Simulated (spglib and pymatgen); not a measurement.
Ca₂Sb₄Pd₃: a form to analyse

Ca2Sb4Pd3: tetragonal, a = 4.5153 Å, b = 4.5153 Å, c = 42.2970 Å, α = 90.00°, β = 90.00°, γ = 90.00°.

### Question
Give the spacings of the planes (1 -2 3) and (1 -1 0) and the angle between them.

### Answer
d(1 -2 3) = 1.999 Å, d(1 -1 0) = 3.193 Å, angle between normals 20.1°; both lie in the zone [331].

### Question
Give the spacings of the planes (-1 2 1) and (121) and the angle between them.

### Answer
d(-1 2 1) = 2.017 Å, d(121) = 2.017 Å, angle between normals 53.1°; both lie in the zone [0 1 -2].

### Question
Give the spacings of the planes (0 -1 2) and (-2 1 3) and the angle between them.

### Answer
d(0 -1 2) = 4.416 Å, d(-2 1 3) = 1.999 Å, angle between normals 113.8°; both lie in the zone [-5 -4 -2].

Coordinates from mp-571215 of the Materials Project (computed, not measured). By spglib and pymatgen, symprec 0.01 Å.
